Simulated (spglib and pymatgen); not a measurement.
**LiIn3 structure problem**

This cell was written in a non-standard basis with a shifted origin.

```cif
data_In3Li
_chemical_formula_sum 'In3 Li1'
_space_group_name_H-M_alt 'P 1'
_space_group_IT_number 1
_cell_length_a 8.43697
_cell_length_b 4.47603
_cell_length_c 5.57790
_cell_angle_alpha 66.345
_cell_angle_beta 131.386
_cell_angle_gamma 74.617
loop_
_space_group_symop_operation_xyz
  'x, y, z'
loop_
_atom_site_label
_atom_site_type_symbol
_atom_site_fract_x
_atom_site_fract_y
_atom_site_fract_z
_atom_site_occupancy
In1 In 0.53582 0.54029 0.51087 1
In2 In 0.78582 0.54029 0.26087 1
In3 In 0.28582 0.54029 0.76087 1
Li1 Li 0.03582 0.54029 0.01087 1
```

Q: Find the space group, the conventional cell and the occupied Wyckoff positions.

A: Tetragonal, point group 4/mmm, Pearson symbol tI8; the primitive cell holds 4 atoms. Sites, in one of the equivalent choices of origin:

Space group I4/mmm (No. 139); a = 4.4760 Å, b = 4.4760 Å, c = 9.1860 Å, α = 90.00°, β = 90.00°, γ = 90.00°

| atom | site | symmetry | x | y | z |
|---|---|---|---|---|---|
| Li | 2a | 4/mmm | 0.0000 | 0.0000 | 0.0000 |
| In | 4d | -4m2 | 0.0000 | 0.5000 | 0.2500 |
| In | 2b | 4/mmm | 0.0000 | 0.0000 | 0.5000 |

The structure is the DFT-relaxed one (GGA, GGA+U or r2SCAN) of Materials Project entry mp-973748. Worked out with spglib and pymatgen to 0.01 Å.
